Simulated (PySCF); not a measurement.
Gas-phase reaction: TiCl₄.H₂O + H₂O ⇌ TiO₂ + 4 H + 2 Cl₂

Energies from PySCF, thermal terms from the rigid-rotor harmonic-oscillator model, ideal gas at 1 bar. † marks an energy on the PBE0/def2-TZVP geometry and frequencies; other levels use their own. 6-31G* has spherical d functions here. Open shells (unrestricted): H (multiplicity 2); the rest are closed-shell singlets. B3LYP is the form with VWN-RPA correlation. Adducts (TiCl₄.H₂O) have no counterpoise correction, and HF, PBE, BLYP, B3LYP and PBE0 lack dispersion. TiCl₄.H₂O: computed as isolated molecules; such fragments, hydroxides, amides, oligomers or adducts are transient or little studied in the gas.

```csv
level,"ΔH°(298 K), kJ"
B3LYP/6-31G*,(withheld)
B3LYP/def2-TZVP†,1799
PBE/def2-SVP,1767
LDA/def2-TZVP†,1916
ωB97M-V/def2-TZVP†,(withheld)
```

Question: Complete the blanks.

Answer: 
- B3LYP/6-31G*, ΔH°(298 K), kJ: 1775
- ωB97M-V/def2-TZVP†, ΔH°(298 K), kJ: 1836
